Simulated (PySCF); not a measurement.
Gas-phase reaction: SiO(OH)2 → H2SiO + O2

Energies from PySCF, thermal terms from the rigid-rotor harmonic-oscillator model, ideal gas at 1 bar. † marks an energy on the PBE0/def2-TZVP geometry and frequencies; other levels use their own. CCSD(T) freezes the core. 6-31G* has spherical d functions here. Open shells (unrestricted): O2 (multiplicity 3); the rest are closed-shell singlets. B3LYP is the form with VWN-RPA correlation. SiO(OH)2, H2SiO: computed as isolated molecules; such fragments, hydroxides, amides, oligomers or adducts are transient or little studied in the gas. CCSD(T) isn't extrapolated to the basis-set limit. Warning, large T1 diagnostic: H2SiO (CCSD(T)/def2-TZVPP†).

```
level                ΔH°(298 K), kJ
-------------------  --------------
B3LYP/6-31G*                      ?
CCSD(T)/def2-TZVPP†             689
PBE/def2-SVP                    583
PBE0/def2-QZVP†                   ?
PBE0/def2-SVP†                  611
LDA/def2-TZVP†                    ?
ωB97M-V/def2-TZVP†              686
```

### Question
Fill in the missing entries.

### Answer

- B3LYP/6-31G*, ΔH°(298 K), kJ: 583
- PBE0/def2-QZVP†, ΔH°(298 K), kJ: 670
- LDA/def2-TZVP†, ΔH°(298 K), kJ: 716
